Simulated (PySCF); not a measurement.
Mg(Et)(GeH3) (C2H8GeMg), SMILES C[CH2][Mg][GeH3].

Geometry: PBE-D3(BJ)/def2-SVP. The structure was generated by enumeration; whether it is a known compound was not checked. The values are those of a single conformer.

Level of theory: PBE-D3(BJ)/def2-SVP (PySCF).

Frequencies are harmonic and unscaled.

A small imaginary wavenumber (i) marks a very flat motion, where grid noise or a shallow saddle decides the sign.

```
mode  ν (cm⁻¹)  IR (km/mol)  moving atoms (share of kinetic energy)
----  --------  -----------  --------------------------------------
1          21i          0.0                           H 88 %, C 9 %
2           60          4.9         Mg 43 %, C 29 %, H 20 %, Ge 9 %
3           84         10.1                  Mg 54 %, H 35 %, C 8 %
4          176         12.8        C 42 %, Mg 23 %, Ge 18 %, H 17 %
5          214          6.3                          H 83 %, C 11 %
6          246         12.0        C 33 %, Mg 28 %, H 21 %, Ge 18 %
7          318          0.3                                  H 90 %
8          326          1.2                         H 81 %, Mg 12 %
9          518         43.9                 Mg 53 %, C 35 %, H 11 %
10         530         36.4                          H 80 %, C 17 %
11         762        266.2                                  H 97 %
12         862         27.9                                  H 99 %
13         862         29.3                                  H 99 %
14         881          6.6                                  H 93 %
15         913         10.2                           H 91 %, C 9 %
16         998          9.9                          C 82 %, H 18 %
17        1121         27.1                          H 66 %, C 34 %
18        1197          4.1                          H 76 %, C 24 %
19        1342         14.0                          H 83 %, C 17 %
20        1379          0.1                           H 91 %, C 9 %
21        1419          1.3                                  H 96 %
22        1432          5.7                                  H 97 %
23        2012        134.6                                  H 99 %
24        2026        131.9                                  H 98 %
25        2026        132.4                                  H 98 %
26        2932         74.5                                  H 97 %
27        2944         26.1                                  H 95 %
28        2988          8.1                           H 91 %, C 9 %
29        3001         29.4                           H 91 %, C 9 %
30        3026         35.0                           H 91 %, C 9 %
```
